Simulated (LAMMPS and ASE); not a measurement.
Interatomic potentials scored against PBE on 5 thermal frames of W (bcc), 54 atoms, from DFT MD at 300 K and 0 GPa (started from the crystal; by its diffusion the run was solid).

Reference: DFT, PBE, plane waves, the unnamed code's default PAW set, run with the unnamed code at one k-point, whose own sampling error enters the misses (most for metals); rms force 0.66 eV/Å, static pressure -0.3 GPa, which carries the basis error of a finite cutoff. Potentials ran in LAMMPS and ASE. The MPtrj networks were trained on PBE and PBE+U, and their training set holds relaxations of crystals, many of these compositions among them. Potentials trained on another functional, or fitted to measurement, also carry the gap between that and the reference.

- MEAM WL.meam: classical MD, LAMMPS pair style meam, file WL.meam
- fitted Lennard-Jones: Lennard-Jones 12-6 pair potential, with sigma and epsilon fitted to these very forces
- SNAP W_2940_2017_2.snap: classical MD, LAMMPS pair style snap, file W_2940_2017_2.snap
- CHGNet 0.3.0: CHGNet 0.3.0, trained on MPtrj (PBE and PBE+U)
- CHGNet r2SCAN: CHGNet transfer-learned on r2SCAN data
- SevenNet-l3i5: SevenNet-l3i5, trained on MPtrj
- EAM-type W_zhou.eam.alloy: classical MD, LAMMPS pair style eam/alloy, file W_zhou.eam.alloy
- SevenNet-0: SevenNet-0, trained on MPtrj
- MEAM library.meam-W: classical MD, LAMMPS pair style meam, file library.meam (library.meam-W)

```tsv
potential	force RMSE (eV/Å)	RMSE over rms force	force correlation	relative energy RMSE (meV/atom)	static pressure miss (GPa)
MEAM WL.meam	0.14	0.21	…	0.35	-6.2
fitted Lennard-Jones	0.28	0.42	…	1.4	+19.4
SNAP W_2940_2017_2.snap	0.089	0.13	0.99	0.60	-1.1
CHGNet 0.3.0	0.41	0.62	…	1.3	+0.5
CHGNet r2SCAN	0.52	0.79	0.98	1.7	-3.3
SevenNet-l3i5	0.22	0.34	…	0.66	+0.5
EAM-type W_zhou.eam.alloy	0.12	0.18	0.98	0.38	-5.7
SevenNet-0	0.38	0.57	0.97	1.1	+1.3
MEAM library.meam-W	0.22	0.33	0.96	0.72	-5.5
```

Q: Some entries are withheld; supply them.

A: 
- fitted Lennard-Jones, force correlation: 0.91
- MEAM WL.meam, force correlation: 0.98
- CHGNet 0.3.0, force correlation: 0.98
- SevenNet-l3i5, force correlation: 0.96
